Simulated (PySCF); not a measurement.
MgFI, SMILES [F][Mg][I]. Atoms are numbered in the order given.

```xyz
3

Mg     0.0000     0.0000    -1.5956
F      0.0000     0.0000    -3.3412
I      0.0000     0.0000     0.9286
```
Charge 0, spin multiplicity 1.

Coordinates come from a PBE0-D3(BJ)/def2-TZVP optimisation. The def2 effective core potentials stand for the cores of I; spin–orbit coupling is left out.

Level of theory: TDDFT-M06-2X/def2-SVPD run with PySCF 2.14.0.

Vertical excitations; the highest root listed may be one member of a degenerate set. Gas-phase values at a fixed geometry. State labels are in the subgroup C2v.

Computed excitation energies, oscillator strengths and character:
```
state  symmetry  energy (eV)  λ (nm)      f                                              main pairs
-----  --------  -----------  ------  -----  ------------------------------------------------------
S1           B2         4.93     251  0.045                              HOMO→LUMO (degenerate set)
S2           B1         4.93     251  0.045                            HOMO−1→LUMO (degenerate set)
S3           A2         6.25     198  0.000                    HOMO→LUMO+1 44 %, HOMO−1→LUMO+2 44 %
S4           A1         6.31     196  0.057  HOMO−2→LUMO 67 %, HOMO→LUMO+2 14 %, HOMO−1→LUMO+1 14 %
S5           A2         6.35     195  0.000             HOMO−1→LUMO+2, HOMO→LUMO+1 (degenerate set)
S6           A1         6.35     195  0.000             HOMO−1→LUMO+1, HOMO→LUMO+2 (degenerate set)
S7           A1         7.22     172  0.641  HOMO−1→LUMO+1 32 %, HOMO→LUMO+2 32 %, HOMO−2→LUMO 30 %
S8           B1         7.44     167  0.031                          HOMO−1→LUMO+3 (degenerate set)
S9           B2         7.44     167  0.031                            HOMO→LUMO+3 (degenerate set)
S10          B1         7.57     164  0.003                    HOMO−4→LUMO 79 %, HOMO−2→LUMO+1 13 %
T1           B2         4.72     263      0                              HOMO→LUMO (degenerate set)
T2           B1         4.72     263      0                            HOMO−1→LUMO (degenerate set)
T3           A1         5.52     225      0                                        HOMO−2→LUMO 78 %
T4           A2         6.21     200      0                    HOMO→LUMO+1 44 %, HOMO−1→LUMO+2 44 %
```
Triplets are in the Tamm–Dancoff approximation, which puts them higher than full response would, so one can lie above its singlet here.
